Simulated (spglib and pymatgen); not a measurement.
An unreduced description of a crystal follows.

```
CELL_PARAMETERS angstrom
      0.00000     4.52911     0.00000
      0.00000     4.52911   -16.29711
     -2.26456     2.26456    -8.14856
ATOMIC_POSITIONS crystal
  Mg 0.22955 0.41763 0.27192
  Mg 0.72955 0.91763 0.27192
  Pr 0.89441 0.25277 0.27192
  Pr 0.56469 0.58249 0.27192
  Sn 0.09745 0.04973 0.27192
  Sn 0.36165 0.78553 0.27192
```

### Question
Reduce this cell to its standard setting and name the space group.

### Answer
Tetragonal, point group 4/mmm, Pearson symbol tI12; the primitive cell holds 6 atoms. Sites, in one of the equivalent choices of origin:

Space group I4/mmm (No. 139); a = 4.5291 Å, b = 4.5291 Å, c = 16.2971 Å, α = 90.00°, β = 90.00°, γ = 90.00°

```json
[
 {"atom": "Pr", "site": "4e", "symmetry": "4mm", "x": "0.0000", "y": "0.0000", "z": "0.3351"},
 {"atom": "Mg", "site": "4c", "symmetry": "mmm.", "x": "0.0000", "y": "0.5000", "z": "0.0000"},
 {"atom": "Sn", "site": "4e", "symmetry": "4mm", "x": "0.0000", "y": "0.0000", "z": "0.1321"}
]
```

The structure is the DFT-relaxed one (GGA, GGA+U or r2SCAN) of Materials Project entry mp-1071863. (spglib and pymatgen; tolerance 0.01 Å.)
